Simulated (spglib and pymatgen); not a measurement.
Film: Ca2RuO4, Cmce (No. 64), a = 12.6097 Å, b = 5.3351 Å, c = 5.3384 Å, α = β = γ = 90.00°.

Substrate: Al2O3, R-3c, hexagonal axes (No. 167), a = b = 4.8050 Å, c = 13.1162 Å, α = β = 90.00°, γ = 120.00°; face (001).

Question: Find a small coincidence cell for low-index faces of Ca2RuO4 on Al2O3 (001), and its misfit.

Answer: One answer among several that fit: lattice matching after Zur and McGill, cells up to 250 Å², about 3 % in length and 1 % in angle, strain as put on the film; geometry alone, chemistry at the interface ignored.

```
film face  film meshes  substrate meshes  area (Å²)  side 1 (Å)  side 2 (Å)  angle (°)  strain 1 (%)  strain 2 (%)
---------  -----------  ----------------  ---------  ----------  ----------  ---------  ------------  ------------
(100)             none                 –          –           –           –          –             –             –
(010)             none                 –          –           –           –          –             –             –
(001)             none                 –          –           –           –          –             –             –
(110)                5                 9      180.0       12.71       14.42       79.1          +0.2          -1.9
```

Al2O3: Coordinates from mp-1143 of the Materials Project (computed, not measured).

Structure: Materials Project mp-4208, relaxed with DFT. Analysis: spglib and pymatgen, 0.01 Å.
